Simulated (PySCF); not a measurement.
Gas-phase reaction: HNC + H₂ → CH₂NH

Method: PySCF energies (xtb for GFN2) plus ideal-gas RRHO corrections (1 bar). † marks an energy on the PBE0/def2-TZVP geometry and frequencies; other levels use their own. CCSD(T) freezes the core. 6-31G* has spherical d functions here. All species are closed-shell singlets. B3LYP is the form with VWN-RPA correlation. CH₂NH: computed as isolated molecules; such fragments, hydroxides, amides, oligomers or adducts are transient or little studied in the gas. CCSD(T) isn't extrapolated to the basis-set limit; its ΔH°(298 K) is -99.7 kJ in def2-SVP and -100.2 kJ in def2-TZVPP. The harmonic model lacks anharmonicity and excited electronic states, which grow with temperature; levels with a mode under 35 cm⁻¹ are left out.

ΔH° and ΔS° at 298 K: B3LYP/6-31G* -118 kJ, -109 J/K; BLYP/def2-TZVP† -94 kJ, -108 J/K; CCSD(T)/def2-SVP† -100 kJ, -108 J/K; GFN2-xTB -183 kJ, -107 J/K.

With the heat capacities included, give log10 K (1 bar) at 800, 1200, 1400, 1800, 2500 K from B3LYP/6-31G*, BLYP/def2-TZVP†, CCSD(T)/def2-SVP†, GFN2-xTB.


```tsv
T (K)	B3LYP/6-31G*	BLYP/def2-TZVP†	CCSD(T)/def2-SVP†	GFN2-xTB
800	1.5	0.0	0.4	5.9
1200	-1.3	-2.3	-2.0	1.7
1400	-2.1	-2.9	-2.7	0.5
1800	-3.2	-3.8	-3.7	-1.0
2500	-4.2	-4.6	-4.5	-2.6
```
